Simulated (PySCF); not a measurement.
B(CF3)(H)(Me) (C2H4BF3), SMILES CBC(F)(F)F. Geometry optimised at PBE-D3(BJ)/def2-SVP. This is a generated structure with no PubChem entry under its InChIKey; it may be hypothetical.

Give the equilibrium geometry at PBE-D3(BJ)/def2-SVP (PySCF confirms it by a frequency run) as Cartesian coordinates in Å. (Estimate from the structure and the level; the computed values follow.)


```xyz
10

B      0.6680    -0.3856     0.9627
C     -0.0776    -0.1266    -0.4349
F     -1.1391     0.7196    -0.3751
F     -0.5172    -1.2652    -1.0304
F      0.8467     0.4493    -1.2681
H      1.4534    -1.3123     0.9687
C      0.3734     0.4875     2.2054
H     -0.0956     1.4671     1.9915
H      1.2169     0.5861     2.9154
H     -0.4026    -0.1116     2.7500
```
